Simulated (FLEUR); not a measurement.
Worked example: self-consistent single point of MgGeAs2 (I-42d, 8 atoms in the cell) in FLEUR.

Level of theory: LDA (Vosko-Wilk-Nusair), all-electron FLAPW (FLEUR), scalar-relativistic valence run with FLEUR.

The change in words: lattice scaled by 0.98. Reference geometry:
```
MgGeAs2
1.0
   -2.97950     2.97950     5.55323
    2.97950    -2.97950     5.55323
    2.97950     2.97950    -5.55323
Mg Ge As
2 2 4
Direct
  0.75000   0.25000   0.50000
  0.00000   0.00000   0.00000
  0.50000   0.50000   0.00000
  0.25000   0.75000   0.50000
  0.87500   0.39990   0.02490
  0.60010   0.62500   0.47510
  0.37500   0.85010   0.97510
  0.14990   0.12500   0.52490
```

Reference input (self-consistent single point, DFT, LDA (Vosko-Wilk-Nusair), all-electron FLAPW (FLEUR), scalar-relativistic valence): Kmax = 4.1 1/bohr; GmaxXC = 12.3 1/bohr; xcFunctional = vwn; jspins = 1; l_soc = F; mode = hist; fermiSmearingEnergy = 0.00183747 Htr; mesh (inpgen div1-3) = 3 3 3; inpgen gamma flag = false; Gmax = 12.3 1/bohr; numbands = 0; maxIterBroyd = 40. This run's input differs from it in these lines:

```diff
@@ -3,5 +3,5 @@
 &input film=f /
--5.6304389883 5.6304389883 10.4940838071
-5.6304389883 -5.6304389883 10.4940838071
-5.6304389883 5.6304389883 -10.4940838071
+-5.5178302086 5.5178302086 10.2842013750
+5.5178302086 -5.5178302086 10.2842013750
+5.5178302086 5.5178302086 -10.2842013750
 1.0
@@ -50,5 +50,5 @@
          <bravaisMatrix>
-            <row-1>   -5.6304389882999999     5.6304389882999999    10.4940838071000009</row-1>
-            <row-2>    5.6304389882999999    -5.6304389882999999    10.4940838071000009</row-2>
-            <row-3>    5.6304389882999999     5.6304389882999999   -10.4940838071000009</row-3>
+            <row-1>   -5.5178302086000004     5.5178302086000004    10.2842013750000003</row-1>
+            <row-2>    5.5178302086000004    -5.5178302086000004    10.2842013750000003</row-2>
+            <row-3>    5.5178302086000004     5.5178302086000004   -10.2842013750000003</row-3>
          </bravaisMatrix>
```

Output, abridged:

```
 Iteration:     1   Distance:       6.52047016 me/bohr^3
 Iteration:     2   Distance:       6.08869179 me/bohr^3
 Iteration:     3   Distance:       2.69370185 me/bohr^3
 Iteration:     4   Distance:       0.95496716 me/bohr^3
 Iteration:     5   Distance:       0.86786225 me/bohr^3
   [... 8 lines left out ...]
 Iteration:    14   Distance:       0.00009046 me/bohr^3
 Iteration:    15   Distance:       0.00002552 me/bohr^3
 Iteration:    16   Distance:       0.00002213 me/bohr^3
 Iteration:    17   Distance:       0.00000337 me/bohr^3
 Reset of history
 Run finished successfully
 Stop message:
   Structural relaxation: new displacements generated

[file out, last iteration]
             iter=     18
[...]
          total density-effective poten   -2.1749387758E+04
          total charge density-energy d   -5.0823518959E+02
 Updated energy parameters for spin:           1
[...]
 fermi energy and band-weighting factors:
   [... 8 lines left out ...]

[...]
FERMIE:
          first approx. to ef    (T=0)  :   0.172102 htr   (energy of the highest occ. eigenvalue)
          number of occ. states  (T=0)  :        324
          first approx. to seigv (T=0)  : -86.617085 htr
          sum of weights of occ. states :  54.000000
          sum of semicore charge        :   0.000000 e
FERHIS:  Fermi-Energy by histogram:
          bandgap                     :   0.034009 htr
   [... lines left out ...]
          charge neutrality (T=0)     :   0.000000    (zero if the highest occ. eigenvalue is "entirely" occupied)
 Direct bandgap for spin            1 :    3.4008522711674344E-002  Htr
 ---->    free energy=                    -13623.8517497441 htr
   [... lines left out ...]
 TOTAL FORCE FOR ATOM TYPE=  1  X=  5.518   Y=  0.000   Z= -5.142
                       FX_TOT= 0.000000 FY_TOT= 0.000000 FZ_TOT= 0.000000
 TOTAL FORCE FOR ATOM TYPE=  2  X=  0.000   Y=  0.000   Z= 10.284
                       FX_TOT= 0.000000 FY_TOT= 0.000000 FZ_TOT= 0.000000
 TOTAL FORCE FOR ATOM TYPE=  3  X=  3.034   Y= -2.759   Z=  2.571
                       FX_TOT=-0.002968 FY_TOT= 0.000000 FZ_TOT= 0.000000
```

The run converged in 17 iterations. FLEUR gives forces in its relaxation mode, with a further iteration, so its stop message speaks of a relaxation. Against the reference run the free energy goes up by 2.0 meV/atom and the gap on the mesh goes from 0.559 to 0.925 eV.

The starting cell comes from a database of computed structures (which also holds hypothetical and non-ambient phases and stackings), without a prior relaxation at this level. For this run, on top of that: lattice scaled by 0.98. Values depend on the basis (sphere radii, cutoffs, local orbitals), which need not be converged.

Cost on one core of a shared machine: roughly 7 min.
